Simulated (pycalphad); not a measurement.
# Effect of Al content in Cr-Al

Computed with pycalphad from the COST 507 light-alloy database (1999), at 1 atm. These are 1990s assessments: newer ones move some temperatures and phases. Amounts are mole fractions of atoms. Kinetics are ignored, which matters at the lower temperatures.

```tsv
alloy	liquidus (°C)	first solid	solidus (°C)	phases at 227 °C
Cr-24.05Al (at.%)	1811	bcc	1710	bcc 0.67, ALCR2 0.33
Cr-48.1Al (at.%)	1548	bcc	1324	AL8CR5_L 0.52, ALCR2 0.48
Cr-72.15Al (at.%)	1259	AL8CR5_H	1025	AL9CR4_L 0.73, AL4CR 0.27
```

Database names, with the compositions (at.%) that they take in these runs: ALCR2: Cr 67 Al 33; AL8CR5_H: Al 62 Cr 38; AL8CR5_L: Al 62 Cr 38; AL9CR4_L: Al 69 Cr 31; AL4CR: Al 80 Cr 20.
